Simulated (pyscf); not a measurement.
Structures and frequencies: ωB97X-D3(BJ)/def2-SVP in PySCF.

Problem. For the elementary gas-phase step HO–SiH₂–OH + H₂S → HO–SiH(OH)–SH + H₂ (singlet surface; H–Si, H–S broken, S–Si, H–H formed), what barrier and reaction energy does PBE0-D3(BJ)/def2-TZVP give, measured from the separated reactants?

Solution. ΔE‡ = 36.3 kcal/mol, ΔE = -12.6 kcal/mol. ωB97M-D3(BJ)/def2-TZVP gives 42.4 kcal/mol and -11.2 kcal/mol. Zero-point energy shifts the barrier by +0.7 kcal/mol. It is a four-centre exchange, with an imaginary mode of 1075i cm⁻¹. One saddle was located; it need not be the lowest between these sides.
